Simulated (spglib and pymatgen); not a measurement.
Space group Pnma (No. 62); a = 5.4993 Å, b = 7.9459 Å, c = 5.4839 Å, α = β = γ = 90.00°

```json
[
 {"atom": "Pr", "site": "4c", "symmetry": ".m.", "x": "0.4595", "y": "0.2500", "z": "0.0067"},
 {"atom": "V", "site": "4a", "symmetry": "-1", "x": "0.0000", "y": "0.0000", "z": "0.0000"},
 {"atom": "O", "site": "8d", "symmetry": "1", "x": "0.2122", "y": "0.0439", "z": "0.2878"},
 {"atom": "O", "site": "4c", "symmetry": ".m.", "x": "0.0200", "y": "0.2500", "z": "0.9187"}
]
```

The cell is strained by -2 % along [010]; perpendicular directions and fractional coordinates are kept.

Which space group has the crystal after this change?

Orthorhombic, point group mmm (order 8, from 8), Pearson symbol oP20. Sites in one of the equivalent settings:

Space group Pnma (No. 62); a = 5.499 Å, b = 7.787 Å, c = 5.484 Å, α = 90.00°, β = 90.00°, γ = 90.00°

```tsv
atom	site	symmetry	x	y	z
Pr	4c	.m.	0.4595	0.2500	0.0067
V	4a	-1	0.0000	0.0000	0.0000
O	8d	1	0.2122	0.0439	0.2878
O	4c	.m.	0.0200	0.2500	0.9187
```

Structure: Materials Project mp-1209329, relaxed with DFT. (spglib and pymatgen; tolerance 0.01 Å.)
